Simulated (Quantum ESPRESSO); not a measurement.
Field gradients of Ca3AsCl3 from a PBE PAW density (pw.x of a modified build of Quantum ESPRESSO, JTH datasets) with the all-electron reconstruction of Petrilli and co-workers, 25 Ha, k-mesh 4×4×4 through Γ:

```
Ca3AsCl3
1.0
    5.81373     0.00000     0.00000
    0.00000     5.81373     0.00000
    0.00000     0.00000     5.64105
Ca As Cl
3 1 3
Direct
  0.50000   0.00000   0.00000
  0.00000   0.50000   0.00000
  0.00000   0.00000   0.50000
  0.00000   0.00000   0.00000
  0.50000   0.00000   0.50000
  0.00000   0.50000   0.50000
  0.50000   0.50000   0.00000
```
The cell was made here from a computed Materials Project entry: strained by -2 % along the cube axis and by +1 % across it, atoms relaxed (PBE without dispersion, pw.x of Quantum ESPRESSO, symmetry kept). The parent is Ca3AsCl3 in Pm-3m; whether this form has been observed was not checked. Stability against distortions was not tested.

Vzz is the sum of three terms, each taken along its main axis: the smooth valence density, the ions (nucleus and frozen core) with the augmentation charges of all other spheres, and the all-electron minus smooth density in the atom's own sphere. The split hangs on the datasets.  Cores are frozen. Against all-electron runs on small test molecules, this scheme's |Vzz| missed by −8 % on As, −3 to −9 % on Cl. Ca had no test against all-electron runs.

```json
[
 {"site": "Ca1 (atoms 1, 2)", "smooth valence density": "-0.006", "ions and other spheres": "0.012", "own sphere": "?", "Vzz (a.u.)": "?"},
 {"site": "Ca2 (atom 3)", "smooth valence density": "-0.025", "ions and other spheres": "0.032", "own sphere": "?", "Vzz (a.u.)": "?"},
 {"site": "As (atom 4)", "smooth valence density": "-0.030", "ions and other spheres": "0.024", "own sphere": "?", "Vzz (a.u.)": "?"},
 {"site": "Cl1 (atoms 5, 6)", "smooth valence density": "0.174", "ions and other spheres": "-0.210", "own sphere": "?", "Vzz (a.u.)": "?"},
 {"site": "Cl2 (atom 7)", "smooth valence density": "0.159", "ions and other spheres": "-0.199", "own sphere": "?", "Vzz (a.u.)": "?"}
]
```

**Question.** Some entries are withheld; supply them.

**Answer.** 
- Ca1 (atoms 1, 2), own sphere: -0.460
- Ca1 (atoms 1, 2), Vzz (a.u.): -0.454
- Ca2 (atom 3), own sphere: -0.643
- Ca2 (atom 3), Vzz (a.u.): -0.636
- As (atom 4), own sphere: -0.246
- As (atom 4), Vzz (a.u.): -0.252
- Cl1 (atoms 5, 6), own sphere: -0.552
- Cl1 (atoms 5, 6), Vzz (a.u.): -0.588
- Cl2 (atom 7), own sphere: -0.594
- Cl2 (atom 7), Vzz (a.u.): -0.634
